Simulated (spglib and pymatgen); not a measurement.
```cif
data_Br4Er4Mo4O16
_chemical_formula_sum 'Er4 Mo4 Br4 O16'
_space_group_name_H-M_alt 'P-1'
_space_group_IT_number 2
_space_group_name_Hall '-P 1'
_cell_length_a 6.92512
_cell_length_b 7.24498
_cell_length_c 10.92928
_cell_angle_alpha 104.366
_cell_angle_beta 107.567
_cell_angle_gamma 94.016
loop_
_atom_site_label
_atom_site_type_symbol
_atom_site_symmetry_multiplicity
_atom_site_Wyckoff_symbol
_atom_site_fract_x
_atom_site_fract_y
_atom_site_fract_z
_atom_site_occupancy
Er1 Er 2 i 0.65150 0.11450 0.73080 1
Er2 Er 2 i 0.61440 0.34140 0.23170 1
Mo1 Mo 2 i 0.26860 0.18680 0.86620 1
Mo2 Mo 2 i 0.22660 0.40850 0.37230 1
Br1 Br 2 i 0.73850 0.00300 0.48140 1
Br2 Br 2 i 0.80850 0.28290 0.01830 1
O1 O 2 i 0.33620 0.27120 0.04290 1
O2 O 2 i 0.00240 0.87290 0.20650 1
O3 O 2 i 0.62990 0.63970 0.20110 1
O4 O 2 i 0.60070 0.01690 0.18260 1
O5 O 2 i 0.04260 0.65410 0.67190 1
O6 O 2 i 0.27830 0.59320 0.29960 1
O7 O 2 i 0.32980 0.49550 0.55090 1
O8 O 2 i 0.34570 0.20840 0.29690 1
```

How many optical modes are there at Γ, of which symmetry, and which show in IR and Raman spectra?

Point group -1, 28 atoms in the primitive cell, 84 modes. Γ = 42Ag + 42Au. Acoustic: 3Au. IR active: 39Au. Raman active: 42Ag. Silent: none. (Labels as in phonopy's character tables, standard setting.)

Coordinates from mp-1194158 of the Materials Project (computed, not measured). Analysis: spglib and pymatgen, 0.01 Å.
